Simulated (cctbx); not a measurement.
# Which space group?

Cell: a = 4.1990 Å, b = 4.1990 Å, c = 21.0790 Å, α = 90.00°, β = 90.00°, γ = 120.00°. Expected content of the cell: Cd3 Se6 Ga3.

The data are simulated with cctbx, not measured: Mo Kα, λ = 0.71073 Å, to d = 0.6 Å, 50 % of the full sphere, strongest reflection 20000 counts, noise from counting, a 2 % proportional error and a noise floor of 15 counts (s.d.); no absorption.

Tests on the unmerged data give:

```text
3045 reflections to d = 0.601 A
centring   violations  <I/sigma> of those
    A        441 of  1529      5.1
    B        445 of  1542      5.1
    C        432 of  1503      5.1
    I        407 of  1512      4.9
    R          1 of  2021      0.0
    F        659 of  2287      5.1
Laue class    unique    Rint  (classes that these axes allow; Friedel mates merged)
R -3 :H           340   0.040
R -3 m :H         229   0.043
space group    extra absences  I>4sigma  <I/sigma>
R 3 2 :H                0          0         -  acentric
R 3 m :H                0          0         -  acentric
R -3 m :H               0          0         -  centric
Wilson B = 1.47 A^2   <|E^2-1|> = 0.700 (0.968 centric, 0.736 acentric)   E^2>4: 0.0 %
shell (A)         n   <I/sigma>
 7.03 - 1.20     37     34.3
 1.20 - 0.95     28     24.4
 0.95 - 0.83     30     25.8
 0.83 - 0.76     28     27.7
 0.76 - 0.70     26     18.7
 0.70 - 0.66     27     19.4
 0.66 - 0.63     27     15.7
 0.63 - 0.60     26     14.6
```

Q: Read the symmetry from these tables.

The reflections that R centring forbids are absent (⟨I/σ⟩ near 0), so the lattice is R.

Rint stays low (0.040 to 0.043) up to R -3 m :H, the highest class in these axes.

3 settings pass the absence test. No glide or screw absences show, which leaves R 3 2, R 3 m and R -3 m.

⟨|E²−1|⟩ = 0.700 leans to a non-centrosymmetric structure. The Wilson B of 1.47 Å² means U ≈ 0.0186 Å².

The true group is R3m (no. 160), Laue class -3m, non-centrosymmetric. The tables only narrow the choice to the tied entries; cell content, site symmetry and trial solutions must settle it.

The model was made for the exercise: a known structure type with other elements put in, its volume estimated, not relaxed; displacement parameters are assumed.

Measured cost: 0.44 s on 1 thread of Arm Neoverse N1, shared host (cctbx, space-group search, CdGaSe2).

[Logs are printed without paths, hosts, clocks, repeated set-up lines and the standing remarks that a program may print on its own settings, such as how far it seeks lower states.]
